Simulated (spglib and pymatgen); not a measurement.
# Rb₂LiBiCl₆: one structure

```cif
data_Bi4Cl24Li4Rb8
_chemical_formula_sum 'Rb8 Li4 Bi4 Cl24'
_space_group_name_H-M_alt 'Fm-3m'
_space_group_IT_number 225
_space_group_name_Hall '-F 4 2 3'
_cell_length_a 10.62814
_cell_length_b 10.62814
_cell_length_c 10.62814
_cell_angle_alpha 90.000
_cell_angle_beta 90.000
_cell_angle_gamma 90.000
loop_
_atom_site_label
_atom_site_type_symbol
_atom_site_symmetry_multiplicity
_atom_site_Wyckoff_symbol
_atom_site_fract_x
_atom_site_fract_y
_atom_site_fract_z
_atom_site_occupancy
Rb1 Rb 8 c 0.25000 0.25000 0.25000 1
Li1 Li 4 b 0.50000 0.50000 0.50000 1
Bi1 Bi 4 a 0.00000 0.00000 0.00000 1
Cl1 Cl 24 e 0.00000 0.00000 0.25546 1
```

Question: With the formal charges Rb +1, Li +1, Bi +3, Cl -1, give the electrostatic site potentials and the Ewald energy per formula unit.

Answer: Ewald energy -70.73 eV per Rb2LiBiCl6 (-6824 kJ/mol). Potentials: Rb (8c) -7.30 V, Li (4b) -12.60 V, Bi (4a) -20.97 V, Cl (24e) 8.56 V (zero of potential: the cell average). This is the point-charge term alone, without repulsion, polarisation or covalency.

The structure is the DFT-relaxed one (GGA, GGA+U or r2SCAN) of Materials Project entry mp-1110684. Worked out with spglib and pymatgen to 0.01 Å.
